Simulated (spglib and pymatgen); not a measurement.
# Ba₂LaIrO₆: a form to analyse

```
Ba2LaIrO6
1.0
    5.28465    -3.04614     0.00000
    5.28465     3.04614     0.00000
   -3.54868     0.00000     5.01860
Ba La Ir O
2 1 1 6
Cartesian
  5.26064   0.00000   3.74312
  1.75998   0.00000   1.27548
  5.28465   0.00000   0.00000
 -1.77434   0.00000   2.50930
 -0.32137   0.00000   3.86979
  7.34199   0.00000   1.14881
  2.54466   1.64150   3.54042
  4.47596  -1.64150   1.47818
  4.47596   1.64150   1.47818
  2.54466  -1.64150   3.54042
```

Compute the reciprocal basis b1, b2, b3 (a_i·b_j = 2π δ_ij).

rows in 1/Å:
```
 0.5945  -1.0313   0.4204
 0.5945   1.0313   0.4204
 0.0000   0.0000   1.2520
```

Zone volume 1.535 Å⁻³.

Reduce the Γ-centred 8×8×8 Monkhorst–Pack mesh by symmetry and time reversal: how many points are left?

150 of 512.

Structure: Materials Project mp-15889, relaxed with DFT. Analysis: spglib and pymatgen, 0.01 Å.
